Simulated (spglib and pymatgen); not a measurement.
BaSi12Pt5 in C2/m

Space group C2/m (No. 12); a = 6.1426 Å, b = 32.5970 Å, c = 6.1213 Å, α = γ = 90.00°, β = 90.20°

```
atom  site  symmetry       x       y       z
----  ----  --------  ------  ------  ------
Ba      4g         2  0.0000  0.1247  0.0000
Si      8j         1  0.2532  0.0400  0.2526
Si      8j         1  0.2188  0.1383  0.5006
Si      8j         1  0.0015  0.3612  0.2188
Si      8j         1  0.3637  0.2788  0.1340
Si      8j         1  0.3621  0.2169  0.3696
Si      8j         1  0.2464  0.4600  0.2530
Pt      4g         2  0.0000  0.4241  0.0000
Pt      2a       2/m  0.0000  0.0000  0.0000
Pt      4h         2  0.5000  0.4245  0.5000
Pt      4g         2  0.0000  0.2960  0.0000
Pt      4h         2  0.5000  0.2973  0.5000
Pt      2d       2/m  0.0000  0.5000  0.5000
```

Question: How many optical modes are there at Γ, of which symmetry, and which show in IR and Raman spectra?

Answer: Point group 2/m, 36 atoms in the primitive cell, 108 modes. Γ = 23Ag + 28Bg + 25Au + 32Bu. Acoustic: Au + 2Bu. IR active: 24Au + 30Bu. Raman active: 23Ag + 28Bg. Silent: none. (Labels as in phonopy's character tables, standard setting.)

Structure: Materials Project mp-1214345, relaxed with DFT. By spglib and pymatgen, symprec 0.01 Å.
